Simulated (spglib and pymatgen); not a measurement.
## Ag$_{2}$Hg$_{7}$(P$_{4}$I$_{3}$)$_{2}$: one structure

```yaml
crystal:
  lattice:
    - [6.71814, -5.61550, 0.00000]
    - [6.71814, 5.61550, 0.00000]
    - [-1.87469, 0.00000, 8.32510]
  atoms:
    - { symbol: Ag, position: [0.00000, 0.50000, 0.50000] }
    - { symbol: Ag, position: [0.50000, 0.00000, 0.50000] }
    - { symbol: Hg, position: [0.72960, 0.36460, 0.76550] }
    - { symbol: Hg, position: [0.27040, 0.63540, 0.23450] }
    - { symbol: Hg, position: [0.63540, 0.27040, 0.23450] }
    - { symbol: Hg, position: [0.36460, 0.72960, 0.76550] }
    - { symbol: Hg, position: [0.72800, 0.72800, 0.13220] }
    - { symbol: Hg, position: [0.27200, 0.27200, 0.86780] }
    - { symbol: Hg, position: [0.00000, 0.00000, 0.00000] }
    - { symbol: P, position: [0.92150, 0.23630, 0.57900] }
    - { symbol: P, position: [0.07850, 0.76370, 0.42100] }
    - { symbol: P, position: [0.76370, 0.07850, 0.42100] }
    - { symbol: P, position: [0.23630, 0.92150, 0.57900] }
    - { symbol: P, position: [0.43840, 0.43840, 0.06570] }
    - { symbol: P, position: [0.56160, 0.56160, 0.93430] }
    - { symbol: P, position: [0.08530, 0.08530, 0.74220] }
    - { symbol: P, position: [0.91470, 0.91470, 0.25780] }
    - { symbol: I, position: [0.35990, 0.96250, 0.14830] }
    - { symbol: I, position: [0.64010, 0.03750, 0.85170] }
    - { symbol: I, position: [0.03750, 0.64010, 0.85170] }
    - { symbol: I, position: [0.96250, 0.35990, 0.14830] }
    - { symbol: I, position: [0.64620, 0.64620, 0.46490] }
    - { symbol: I, position: [0.35380, 0.35380, 0.53510] }
```

### Question
Give it as an XYZ file.

### Answer

```xyz
23
Lattice="6.7181 -5.6155 0.0000 6.7181 5.6155 0.0000 -1.8747 0.0000 8.3251" Properties=species:S:1:pos:R:3 pbc="T T T"
Ag     2.4217     2.8078     4.1626
Ag     2.4217    -2.8078     4.1626
Hg     5.9159    -2.0497     6.3729
Hg     5.6457     2.0497     1.9522
Hg     5.6457    -2.0497     1.9522
Hg     5.9159     2.0497     6.3729
Hg     9.5338     0.0000     1.1006
Hg     2.0278     0.0000     7.2245
Hg     0.0000     0.0000     0.0000
P      6.6928    -3.8477     4.8202
P      4.8688     3.8477     3.5049
P      4.8688    -3.8477     3.5049
P      6.6928     3.8477     4.8202
P      5.7673     0.0000     0.5470
P      5.7943     0.0000     7.7781
P     -0.2453     0.0000     6.1789
P     11.8069     0.0000     2.1462
I      8.6061     3.3839     1.2346
I      2.9555    -3.3839     7.0905
I      2.9555     3.3839     7.0905
I      8.6061    -3.3839     1.2346
I      7.8110     0.0000     3.8703
I      3.7506     0.0000     4.4548
```

The structure is the DFT-relaxed one (GGA, GGA+U or r2SCAN) of Materials Project entry mp-672339. (spglib and pymatgen; tolerance 0.01 Å.)
